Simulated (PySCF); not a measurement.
Gas-phase reaction: 2 Si(NH₂)₄ = 2 H₂SiNH + N + 5 NH₂

Method: PySCF energies plus ideal-gas RRHO corrections (1 bar). † marks an energy on the PBE0/def2-TZVP geometry and frequencies; other levels use their own. MP2 freezes the core. Open shells (unrestricted): N (multiplicity 4), NH₂ (multiplicity 2); the rest are closed-shell singlets. Si(NH₂)₄, H₂SiNH: computed as isolated molecules; such fragments, hydroxides, amides, oligomers or adducts are transient or little studied in the gas. MP2 isn't extrapolated to the basis-set limit.

PBE0/def2-TZVP gives ΔH°(298 K) = 2435 kJ.

What do ωB97M-V/def2-TZVP†, MP2/def2-SVP†, MP2/def2-TZVPP† give?

ωB97M-V/def2-TZVP†: 2496 kJ; MP2/def2-SVP†: 2378 kJ; MP2/def2-TZVPP†: 2541 kJ. For scale, ΔH°(298 K) is 2435 kJ at this level, 2496 kJ at ωB97M-V/def2-TZVP†, and runs from 1727 to 2906 kJ over the 18 levels computed († marks an energy on the PBE0/def2-TZVP geometry).
